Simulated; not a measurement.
Job for the program: R-revPBE/def2-TZVPP on C5H5NO (SMILES Oc1ccccn1).

Input for the program:
```yaml
crystal:
  periodic: [false, false, false]
  atoms:
    - {symbol: O, position_ang: [2.49582831, 0.19832271, -0.23736592]}
    - {symbol: C, position_ang: [1.16135638, 0.04485393, -0.09191271]}
    - {symbol: C, position_ang: [0.32168162, 1.10181911, -0.45298863]}
    - {symbol: C, position_ang: [-1.03779818, 0.91788830, -0.29370234]}
    - {symbol: C, position_ang: [-1.51477111, -0.29145323, 0.21122037]}
    - {symbol: C, position_ang: [-0.59059112, -1.26912425, 0.53563983]}
    - {symbol: N, position_ang: [0.72855179, -1.10908434, 0.38852413]}
    - {symbol: H, position_ang: [2.90191033, -0.62866932, 0.06124721]}
    - {symbol: H, position_ang: [0.74164859, 2.01897442, -0.83986207]}
    - {symbol: H, position_ang: [-1.72527781, 1.71035593, -0.56035543]}
    - {symbol: H, position_ang: [-2.57221179, -0.46757824, 0.34795072]}
    - {symbol: H, position_ang: [-0.91042701, -2.22640502, 0.93160486]}
basis:
  gaussian:
    orbitals: def2-TZVPP
hamiltonian:
  xc: {name: revPBE}
scf: {lower_state_search: off}
```

Task: What total energy does the run end on?

Result: -323.5579 hartree.

Task: How many basis functions does it have, and what does it roughly cost on one machine?

Result: 287 functions; around 6 core-seconds (rough).
